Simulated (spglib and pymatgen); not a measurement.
```
CELL_PARAMETERS angstrom
      6.24970     0.00000     0.00000
     -3.12485     5.41240     0.00000
      0.00000     0.00000     5.88547
ATOMIC_POSITIONS crystal
  Ce 0.33333 0.66667 0.25000
  Ce 0.66667 0.33333 0.75000
  Ti 0.00000 0.00000 0.50000
  Ti 0.00000 0.00000 0.00000
  Ge 0.19789 0.39578 0.75000
  Ge 0.80211 0.60422 0.25000
  Ge 0.80211 0.19789 0.25000
  Ge 0.19789 0.80211 0.75000
  Ge 0.60422 0.80211 0.75000
  Ge 0.39578 0.19789 0.25000
```

### Question
Convert this structure to an XYZ file.

### Answer

```xyz
10
Lattice="6.2497 0.0000 0.0000 -3.1249 5.4124 0.0000 0.0000 0.0000 5.8855" Properties=species:S:1:pos:R:3 pbc="T T T"
Ce     0.0000     3.6083     1.4714
Ce     3.1249     1.8041     4.4141
Ti     0.0000     0.0000     2.9427
Ti     0.0000     0.0000     0.0000
Ge     0.0000     2.1421     4.4141
Ge     3.1249     3.2703     1.4714
Ge     4.3946     1.0711     1.4714
Ge    -1.2697     4.3413     4.4141
Ge     1.2697     4.3413     4.4141
Ge     1.8551     1.0711     1.4714
```

Coordinates from mp-1205531 of the Materials Project (computed, not measured). (spglib and pymatgen; tolerance 0.01 Å.)
